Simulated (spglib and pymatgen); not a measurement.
Simulated powder pattern, Fe Kα, λ = 1.93735 Å (kinematic, ideal powder, no thermal factors, no anomalous dispersion; the 14 strongest lines at most, above 1 %, up to 2θ = 90°):

```csv
2θ (°),I/Imax (%)
34.94,8.6
39.41,100
43.32,96
46.80,53
50.84,32
53.53,17
53.67,16
65.54,11
71.22,22
71.58,31
76.95,12
87.05,25
87.39,11
87.96,11
```

Pick the candidate that matches the pattern.
A. PrCdGa, P-62m (No. 189), a = b = 7.4509 Å, c = 4.5133 Å, α = β = 90.00°, γ = 120.00°
B. PrCdAu, P-62m (No. 189), a = b = 7.9659 Å, c = 4.0110 Å, α = β = 90.00°, γ = 120.00°
C. PrTlCd, P6₃/mmc (No. 194), a = b = 4.9643 Å, c = 7.7111 Å, α = β = 90.00°, γ = 120.00°
D. PrCdCu, P-62m (No. 189), a = b = 7.6389 Å, c = 4.0283 Å, α = β = 90.00°, γ = 120.00°

A, PrCdGa, P-62m (No. 189), a = b = 7.4509 Å, c = 4.5133 Å, α = β = 90.00°, γ = 120.00°

Other candidates: PrCdCu, DFT-relaxed, Materials Project mp-1084809; PrCdAu, DFT-relaxed, Materials Project mp-1205879; PrTlCd, DFT-relaxed, Materials Project mp-1018942.

Coordinates from mp-1079448 of the Materials Project (computed, not measured). Worked out with spglib and pymatgen to 0.01 Å.
